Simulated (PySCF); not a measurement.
Gas-phase reaction: 6 C3H7 (n-propyl) + B3O3H3 = B(OCH3)3 + 2 B(CH3)3 + 3 C3H6 (propylene)

Energies from PySCF, thermal terms from the rigid-rotor harmonic-oscillator model, ideal gas at 1 bar. † marks an energy on the PBE0/def2-TZVP geometry and frequencies; other levels use their own. MP2 freezes the core. Open shells (unrestricted): C3H7 (n-propyl) (multiplicity 2); the rest are closed-shell singlets. B3LYP is the form with VWN-RPA correlation. No R ln 2 is added for the mirror-image form of C3H7 (n-propyl). Methyl groups turn as free rotors in B(CH3)3. MP2 isn't extrapolated to the basis-set limit; its ΔH°(298 K) is -468.0 kJ in def2-SVP and -528.2 kJ in def2-TZVPP. The harmonic model lacks anharmonicity and excited electronic states, which grow with temperature; levels with a mode under 35 cm⁻¹ are left out. Internal rotation in C3H7 (n-propyl), B(OCH3)3, C3H6 (propylene) is treated as a harmonic vibration of one conformer, which makes the entropy rough.

| level | ΔE electronic, kJ | ΔH°(298 K), kJ | ΔS°(298 K), J/K | ΔG°(2000 K), kJ |
|---|---|---|---|---|
| B3LYP/def2-TZVP† | -504 | -476 | -189 | -49 |
| BLYP/def2-TZVP† | -531 | -503 | -189 | -75 |
| HF/def2-TZVP† | -187 | -160 | -189 | 268 |
| M06-2X/def2-TZVP† | -533 | -505 | -189 | -78 |
| MP2/def2-SVP† | -496 | -468 | -189 | -40 |
| MP2/def2-TZVPP† | -556 | -528 | -189 | -100 |
| PBE0/def2-TZVP | -477 | -449 | -189 | -22 |
| r2SCAN/def2-TZVP† | -437 | -409 | -189 | 19 |
| LDA/def2-TZVP† | -639 | -611 | -189 | -183 |
| ωB97M-V/def2-TZVP† | -549 | -521 | -189 | -94 |
ΔH° is lowest at LDA/def2-TZVP† and highest at HF/def2-TZVP†. No reference value is set beside these.
